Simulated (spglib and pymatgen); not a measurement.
EuGe2 in P-3m1

Space group P-3m1 (No. 164); a = 4.358 Å, b = 4.358 Å, c = 4.291 Å, α = 90.00°, β = 90.00°, γ = 120.00°

```
atom  site  symmetry       x       y       z
----  ----  --------  ------  ------  ------
Eu      1a      -3m.  0.0000  0.0000  0.0000
Ge      2d       3m.  0.3333  0.6667  0.4843
```

Question: Decompose the zone-centre vibrations into irreducible representations and say which are IR or Raman active.

Answer: Point group -3m, 3 atoms in the primitive cell, 9 modes. Γ = A1g + Eg + 2A2u + 2Eu. Acoustic: A2u + Eu. IR active: A2u + Eu. Raman active: A1g + Eg. Silent: none. (Labels as in phonopy's character tables, standard setting.)

The structure is the DFT-relaxed one (GGA, GGA+U or r2SCAN) of Materials Project entry mp-22116. By spglib and pymatgen, symprec 0.01 Å.
